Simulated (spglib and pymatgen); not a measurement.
Ti$_{3}$Cu$_{3}$O: one structure

Here is the system:

```xyz
28
Lattice="0.0000 5.5873 5.5873 5.5873 0.0000 5.5873 5.5873 5.5873 0.0000" Properties=species:S:1:pos:R:3 pbc="T T T"
Ti     0.7129     2.7937     2.7937
Ti     5.5873     9.0940     5.5873
Ti     4.8744     2.7937     2.7937
Ti     5.5873     2.0807     5.5873
Ti     2.7937     0.7129     2.7937
Ti     5.5873     5.5873     9.0940
Ti     2.7937     4.8744     2.7937
Ti     5.5873     5.5873     2.0807
Ti     2.7937     2.7937     0.7129
Ti     9.0940     5.5873     5.5873
Ti     2.7937     2.7937     4.8744
Ti     2.0807     5.5873     5.5873
Cu     4.6520     6.5227     6.5227
Cu     7.4457     7.4457     9.3163
Cu     6.5227     4.6520     6.5227
Cu     9.3163     9.3163     9.3163
Cu     4.6520     4.6520     4.6520
Cu     7.4457     9.3163     7.4457
Cu     6.5227     6.5227     4.6520
Cu     9.3163     7.4457     7.4457
Cu     4.1905     6.9842     4.1905
Cu     6.9842     6.9842     6.9842
Cu     6.9842     4.1905     4.1905
Cu     4.1905     4.1905     6.9842
O      4.1905     1.3968     4.1905
O      1.3968     1.3968     1.3968
O      1.3968     4.1905     4.1905
O      4.1905     4.1905     1.3968
```

Task: Find the space group, the conventional cell and the occupied Wyckoff positions.

Result: Cubic, point group m-3m, Pearson symbol cF112; the primitive cell holds 28 atoms. Sites, in one of the equivalent choices of origin:

Space group Fd-3m, origin choice 1 (No. 227); a = b = c = 11.1747 Å, α = β = γ = 90.00°

```
atom  site  symmetry       x       y       z
----  ----  --------  ------  ------  ------
Ti     48f      2.mm  0.0000  0.0000  0.3138
Cu     32e       .3m  0.3337  0.3337  0.3337
Cu     16c      .-3m  0.1250  0.1250  0.1250
O      16d      .-3m  0.6250  0.6250  0.6250
```

Structure: Materials Project mp-21457, relaxed with DFT. Worked out with spglib and pymatgen to 0.01 Å.
